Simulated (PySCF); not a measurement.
Gas-phase reaction: SnHF₃ + SnH₃F ⇌ 2 SnF₂ + 2 H₂

Computed with PySCF (xtb for GFN2) and rigid-rotor harmonic-oscillator thermochemistry at 1 bar. † marks an energy on the PBE0/def2-TZVP geometry and frequencies; other levels use their own. All species are closed-shell singlets. B3LYP is the form with VWN-RPA correlation. Sn: scalar-relativistic def2 core potential, no spin-orbit coupling. SnHF₃, SnH₃F: computed as isolated molecules; such fragments, hydroxides, amides, oligomers or adducts are transient or little studied in the gas. The harmonic model lacks anharmonicity and excited electronic states, which grow with temperature; levels with a mode under 35 cm⁻¹ are left out.

ΔH° and ΔS° at 298 K: B3LYP/def2-TZVP† -147 kJ, 248 J/K; GFN2-xTB -402 kJ, 241 J/K; HF/def2-TZVP† -55 kJ, 248 J/K.

Question: With the heat capacities included, give log10 K (1 bar) at 500, 1200, 1600, 1800, 2000 K from B3LYP/def2-TZVP†, GFN2-xTB, HF/def2-TZVP†.

Answer: 
```json
[
 {"T (K)": "500", "B3LYP/def2-TZVP†": "28.4", "GFN2-xTB": "54.7", "HF/def2-TZVP†": "18.8"},
 {"T (K)": "1200", "B3LYP/def2-TZVP†": "19.4", "GFN2-xTB": "30.0", "HF/def2-TZVP†": "15.4"},
 {"T (K)": "1600", "B3LYP/def2-TZVP†": "17.7", "GFN2-xTB": "25.4", "HF/def2-TZVP†": "14.7"},
 {"T (K)": "1800", "B3LYP/def2-TZVP†": "17.1", "GFN2-xTB": "23.8", "HF/def2-TZVP†": "14.4"},
 {"T (K)": "2000", "B3LYP/def2-TZVP†": "16.6", "GFN2-xTB": "22.6", "HF/def2-TZVP†": "14.2"}
]
```
